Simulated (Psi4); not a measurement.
Conformational energy of SMILES O=CCC#N (C₃H₃NO). Scanned: dihedral C2–C3–C4–O5; all other coordinates were relaxed at GFN2-xTB. Points at φ and −φ are mirror images. Heavy atoms are numbered in the order of the SMILES N#CCC=O, hydrogens after them in the order of the atoms that carry them; the mirror image has the same energies with the sign of each dihedral reversed.

Levels: PBE/def2-TZVP // GFN2-xTB (Psi4); HF/cc-pVTZ // GFN2-xTB (Psi4); MP2/cc-pVTZ = DF-MP2 (frozen core)/cc-pVTZ // GFN2-xTB run with Psi4.

Energies relative to the lowest point of each profile, in mEh:

| φ / ° | PBE/def2-TZVP | HF/cc-pVTZ |
|---|---|---|
| -160 | 0.0 | 0.1 |
| -140 | 0.0 | 0.0 |
| -100 | 2.0 | 2.2 |
| -80 | 3.5 | 3.9 |
| -60 | 4.2 | 4.6 |
| -40 | 3.2 | 3.5 |
| -20 | 1.7 | 1.9 |
| 0 | 1.0 | 1.2 |
| 40 | 3.2 | 3.5 |
| 60 | 4.2 | 4.6 |
| 100 | 2.0 | 2.2 |
| 160 | 0.0 | 0.1 |

Q: Estimate the MP2/cc-pVTZ values at these points.

A: -160: 0.1; -140: 0.0; -100: 1.8; -80: 3.3; -60: 3.8; -40: 2.8; -20: 1.3; 0: 0.6; 40: 2.8; 60: 3.8; 100: 1.8; 160: 0.1 (mEh).
